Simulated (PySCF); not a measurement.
These are PBE-D3(BJ)/def2-TZVP // r2SCAN-D4/def2-SVP in PySCF values and carry that method's errors. Gas-phase values, no solvent. One relaxed conformer stands for a flexible species; it need not be the lowest. 

Reference species: [Cd(OCH3)(Br)] (neutral, multiplicity 1).

```json
{
  "coordination_number": "2",
  "LUMO": "-2.79 eV",
  "mean_distance_from_the_central_atom_to_its_bonded_neighbours": "2.187 Å",
  "HOMO–LUMO gap": "3.20 eV"
}
```

Changed species: [Cd(OCH3)2] (0 of 2 OCH3 replaced by Br; the reference has 1 of 2 OCH3 replaced by Br).

**Question.** Predict the effect on the coordination number, LUMO, mean distance from the central atom to its bonded neighbours and HOMO–LUMO gap.

**Answer.** the coordination number stays essentially unchanged; the LUMO increases by 0.41 eV, to -2.38 eV; the mean distance from the central atom to its bonded neighbours falls by 0.221 Å, to 1.966 Å; the HOMO–LUMO gap rises by 0.09 eV, to 3.29 eV.
